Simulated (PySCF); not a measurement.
Gas-phase reaction: Sn(OH)2 + 2 C3H6 (cyclic) = SnH2 + 2 HCO + C4H10 (n-butane)

Method: PySCF energies plus ideal-gas RRHO corrections (1 bar). S°(298 K) at PBE0/def2-TZVP differs from the NASA 1993 table for C4H10 (n-butane) (-9 J/mol/K); whether the harmonic model or the table's entry is off was not settled. † marks an energy on the PBE0/def2-TZVP geometry and frequencies; other levels use their own. MP2 and CCSD(T) freeze the core. Open shells (unrestricted): HCO (multiplicity 2); the rest are closed-shell singlets. B3LYP is the form with VWN-RPA correlation. Sn: scalar-relativistic def2 core potential, no spin-orbit coupling. Sn(OH)2, SnH2: computed as isolated molecules; such fragments, hydroxides, amides, oligomers or adducts are transient or little studied in the gas. MP2 isn't extrapolated to the basis-set limit; its ΔH°(298 K) is 417.8 kJ in def2-SVP and 504.4 kJ in def2-TZVPP. CCSD(T) isn't extrapolated to the basis-set limit. The harmonic model lacks anharmonicity and excited electronic states, which grow with temperature; levels with a mode under 35 cm⁻¹ are left out. Internal rotation in Sn(OH)2, C4H10 (n-butane) is treated as a harmonic vibration of one conformer, which makes the entropy rough.

ΔH° and ΔS° at 298 K: B3LYP/def2-TZVP† 421 kJ, 210 J/K; CCSD(T)/def2-SVP† 370 kJ, 210 J/K; MP2/def2-TZVPP† 504 kJ, 210 J/K; PBE/def2-SVP 419 kJ, 208 J/K.

Q: With the heat capacities included, give log10 K (1 bar) at 600, 800, 1000, 1200, 1800 K from B3LYP/def2-TZVP†, CCSD(T)/def2-SVP†, MP2/def2-TZVPP†, PBE/def2-SVP.

A: 
| T (K) | B3LYP/def2-TZVP† | CCSD(T)/def2-SVP† | MP2/def2-TZVPP† | PBE/def2-SVP |
|---|---|---|---|---|
| 600 | -25.6 | -21.2 | -32.9 | -25.5 |
| 800 | -16.5 | -13.2 | -21.9 | -16.5 |
| 1000 | -11.0 | -8.4 | -15.4 | -11.0 |
| 1200 | -7.4 | -5.2 | -11.0 | -7.4 |
| 1800 | -1.4 | 0.1 | -3.8 | -1.4 |
